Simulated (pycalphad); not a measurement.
## Effect of Mg content in Al-Cu-Mg

All values are pycalphad results on the COST 507 light-alloy database (1999) (1 atm), not direct measurements. These are 1990s assessments: newer ones move some temperatures and phases. Amounts are mole fractions of atoms.

```
alloy                       liquidus (°C)  first solid  solidus (°C)                                 phases at 307 °C
--------------------------  -------------  -----------  ------------  -----------------------------------------------
Al-4.434Cu-0.9755Mg (wt.%)              ?       FCC_A1             ?                                                ?
Al-4.437Cu-1.468Mg (wt.%)             641       FCC_A1           540        FCC_A1 0.94, SPHASE 0.04, ALCU_THETA 0.02
Al-4.439Cu-1.953Mg (wt.%)             639       FCC_A1           532  FCC_A1 0.93, SPHASE 0.06, ALCU_THETA under 0.01
```

Some entries are withheld; supply them.


- Al-4.434Cu-0.9755Mg (wt.%), liquidus (°C): 644
- Al-4.434Cu-0.9755Mg (wt.%), solidus (°C): 548
- Al-4.434Cu-0.9755Mg (wt.%), phases at 307 °C: FCC_A1 0.94, ALCU_THETA 0.04, SPHASE 0.02

Database names, with the compositions (at.%) that they take in these runs: ALCU_THETA: Al 67 Cu 32; SPHASE: Al 50 Cu 25 Mg 25. FCC_A1 is fcc.
